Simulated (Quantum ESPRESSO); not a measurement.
```
LuRb3Cl6
1.0
    0.00000     5.69208     5.69208
    5.69208     0.00000     5.69208
    5.69208     5.69208     0.00000
Rb Lu Cl
3 1 6
Direct
  0.75000   0.75000   0.75000
  0.25000   0.25000   0.25000
  0.50000   0.50000   0.50000
  0.00000   0.00000   0.00000
  0.77339   0.22661   0.22661
  0.22661   0.77339   0.77339
  0.22661   0.77339   0.22661
  0.77339   0.22661   0.77339
  0.22661   0.22661   0.77339
  0.77339   0.77339   0.22661
```
Geometry: a computed entry of the Materials Project; it was not checked against measured cells. It is Rb3LuCl6 in Fm-3m; whether this form has been observed was not checked. Stability against distortions was not tested. Forces on the atoms reach 0.24 eV/Å at this level. The run has no spin polarisation.

A lattice sum over point charges, one formal value an element (Rb +1, Lu +3, Cl -1), with no Sternheimer factor, costs far less than a self-consistent run. Taken along the main axis of each site's self-consistent tensor, it gives:

```csv
site,"V along that axis, point charges (a.u.)"
"Cl (atoms 5, 6, 7, 8, 9, 10)",0.044
```

How do the values of the PAW reconstruction of the field gradient on a scalar-relativistic PBE ground state (a modified build of Quantum ESPRESSO, JTH datasets) compare?


| site | Vzz, PAW (a.u.) | PAW over point charges |
|---|---|---|
| Cl | 0.357 | 8.1 |
  Cores are frozen. Against all-electron runs on small test molecules, this scheme's |Vzz| missed by −3 to −9 % on Cl.
